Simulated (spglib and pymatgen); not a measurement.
Ba$_{2}$SiTe$_{4}$: monoclinic, a = 7.6100 Å, b = 7.7045 Å, c = 9.7190 Å, α = 90.00°, β = 108.64°, γ = 90.00°.

**Question.** Compute d for (212) and (322) and their interplanar angle.

**Answer.** d(212) = 2.361 Å, d(322) = 1.701 Å, angle between normals 11.0°; both lie in the zone [-2 2 1].

**Question.** Give the spacings of the planes (131) and (0 1 -1) and the angle between them.

**Answer.** d(131) = 2.281 Å, d(0 1 -1) = 5.909 Å, angle between normals 62.8°; both lie in the zone [-4 1 1].

**Question.** Give the spacings of the planes (2 -2 3) and (3 3 -2) and the angle between them.

**Answer.** d(2 -2 3) = 1.801 Å, d(3 3 -2) = 1.784 Å, angle between normals 96.0°; both lie in the zone [-5 13 12].

The structure is the DFT-relaxed one (GGA, GGA+U or r2SCAN) of Materials Project entry mp-14448. Worked out with spglib and pymatgen to 0.01 Å.
